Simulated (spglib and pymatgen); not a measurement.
The cell below is in an arbitrary setting: basis, origin, orientation and order of atoms are not standard.

```
CELL_PARAMETERS angstrom
      5.25346    -5.16541    -8.78275
      1.16786     1.58300    -8.04619
      7.18651     1.13627    -0.12040
ATOMIC_POSITIONS crystal
  Cl 0.04244 0.64108 0.25408
  Cl 0.41124 0.64148 0.25428
  O  0.51794 0.23118 0.93908
  O  0.67214 0.48518 0.62508
  O  0.78154 0.79738 0.88328
  O  0.76394 0.43328 0.22328
  O  0.90974 0.32118 0.73458
  O  0.97674 0.30138 0.37538
  O  0.11634 0.60318 0.80638
  O  0.93574 0.05138 0.56928
  O  0.44174 0.88298 0.46908
  O  0.54394 0.96138 0.77378
  O  0.81924 0.03108 0.03218
  O  0.33734 0.67938 0.70198
  O  0.68974 0.84928 0.28508
  O  0.47694 0.98118 0.13298
  O  0.63444 0.25148 0.47618
  O  0.37074 0.24168 0.41968
  O  0.01194 0.39958 0.03928
  O  0.08294 0.04088 0.08868
  Re 0.52944 0.53638 0.48658
  Re 0.92424 0.74618 0.02178
  S  0.57604 0.01238 0.91338
  S  0.87764 0.27018 0.59498
  S  0.49224 0.99978 0.34408
  S  0.96144 0.28278 0.16428
```

Question: Determine the space group and list the independent atoms.

Answer: Triclinic, point group -1, Pearson symbol aP26; the primitive cell holds 26 atoms. Sites, in one of the equivalent choices of origin:

Space group P-1 (No. 2); a = 7.277 Å, b = 7.923 Å, c = 8.283 Å, α = 89.99°, β = 79.33°, γ = 67.80°

```
atom  site  symmetry       x       y       z
----  ----  --------  ------  ------  ------
Re      2i         1  0.2324  0.3026  0.6977
S       2i         1  0.0899  0.2654  0.1239
S       2i         1  0.6592  0.3492  0.2203
Cl      2i         1  0.0001  0.1844  0.6846
O       2i         1  0.4478  0.1105  0.6486
O       2i         1  0.2220  0.4076  0.5178
O       2i         1  0.1655  0.1439  0.2443
O       2i         1  0.2149  0.2149  0.9566
O       2i         1  0.0309  0.4629  0.1709
O       2i         1  0.8788  0.2501  0.0900
O       2i         1  0.5196  0.3171  0.1372
O       2i         1  0.6849  0.2911  0.3810
O       2i         1  0.6291  0.5547  0.2108
```

Coordinates from mp-1193300 of the Materials Project (computed, not measured). (spglib and pymatgen; tolerance 0.01 Å.)
